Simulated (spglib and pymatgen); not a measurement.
Space group Pmn2₁ (No. 31); a = 7.5625 Å, b = 6.5266 Å, c = 6.2568 Å, α = β = γ = 90.00°

```json
[
 {"atom": "Cu", "site": "4b", "symmetry": "1", "x": "0.2478", "y": "0.6715", "z": "0.0074"},
 {"atom": "Cu", "site": "2a", "symmetry": "m..", "x": "0.5000", "y": "0.1665", "z": "0.0042"},
 {"atom": "Sb", "site": "2a", "symmetry": "m..", "x": "0.0000", "y": "0.1685", "z": "0.0040"},
 {"atom": "S", "site": "4b", "symmetry": "1", "x": "0.2366", "y": "0.6553", "z": "0.3708"},
 {"atom": "S", "site": "2a", "symmetry": "m..", "x": "0.0000", "y": "0.1689", "z": "0.3957"},
 {"atom": "S", "site": "2a", "symmetry": "m..", "x": "0.5000", "y": "0.1813", "z": "0.3686"}
]
```

Task: List all atoms of the conventional cell.

Result: 16 atoms, in fractional coordinates:

| atom | x | y | z |
|---|---|---|---|
| Cu | 0.2478 | 0.6715 | 0.0074 |
| Cu | 0.2522 | 0.3285 | 0.5074 |
| Cu | 0.7478 | 0.3285 | 0.5074 |
| Cu | 0.7522 | 0.6715 | 0.0074 |
| Cu | 0.0000 | 0.8335 | 0.5042 |
| Cu | 0.5000 | 0.1665 | 0.0042 |
| Sb | 0.0000 | 0.1685 | 0.0040 |
| Sb | 0.5000 | 0.8315 | 0.5040 |
| S | 0.2366 | 0.6553 | 0.3708 |
| S | 0.2634 | 0.3447 | 0.8708 |
| S | 0.7366 | 0.3447 | 0.8708 |
| S | 0.7634 | 0.6553 | 0.3708 |
| S | 0.0000 | 0.1689 | 0.3957 |
| S | 0.5000 | 0.8311 | 0.8957 |
| S | 0.0000 | 0.8187 | 0.8686 |
| S | 0.5000 | 0.1813 | 0.3686 |

Structure: Materials Project mp-22171, relaxed with DFT. (spglib and pymatgen; tolerance 0.01 Å.)
